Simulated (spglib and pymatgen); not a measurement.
**KEuGeS$_{4}$ structure problem**

Space group P2₁ (No. 4); a = 6.777 Å, b = 6.674 Å, c = 8.906 Å, α = γ = 90.00°, β = 107.73°

```
atom  site  symmetry       x       y       z
----  ----  --------  ------  ------  ------
K       2a         1  0.2328  0.5164  0.4361
Eu      2a         1  0.7318  0.0408  0.0552
Ge      2a         1  0.2760  0.9994  0.1795
S       2a         1  0.9252  0.4454  0.0670
S       2a         1  0.0818  0.9974  0.3376
S       2a         1  0.4780  0.2707  0.2093
S       2a         1  0.5207  0.7618  0.2268
```

Question: Which lines does a powder of this crystal give with Cu Kα radiation (λ = 1.54184 Å)?

Answer: Simulated powder pattern, Cu Kα, λ = 1.54184 Å (kinematic, ideal powder, no thermal factors, no anomalous dispersion; the 30 strongest lines at most, above 1 %, up to 2θ = 90°):

```tsv
2θ (°)	I/Imax (%)	hkl
10.43	100	(001)
16.90	36	(011)
19.13	15	(110)
19.70	8.9	(-1 1 1)
24.87	18	(012)
25.16	17	(-1 1 2)
26.71	27	(020)
27.64	9.7	(200)
28.48	9.5	(102)
28.75	10	(021)
29.23	14	(-2 0 2)
29.64	11	(-2 1 1)
31.54	36	(112)
32.22	32	(-2 1 2)
34.19	11	(022)
34.40	11	(-1 2 2)
37.83	9.6	(-2 1 3)
38.45	6.5	(103)
38.81	27	(220)
40.53	15	(-1 0 4)
40.84	7.6	(113)+(-3 0 2)
42.24	7.1	(212)
42.59	6.3	(221)
44.22	7.0	(310)
49.21	8.2	(-1 2 4)
50.30	7.7	(132)
50.76	6.2	(-2 3 2)
56.18	7.7	(-4 1 2)+(041)
56.80	7.7	(124)
57.93	8.2	(-3 2 4)
```

The structure is the DFT-relaxed one (GGA, GGA+U or r2SCAN) of Materials Project entry mp-21903. Analysis: spglib and pymatgen, 0.01 Å.
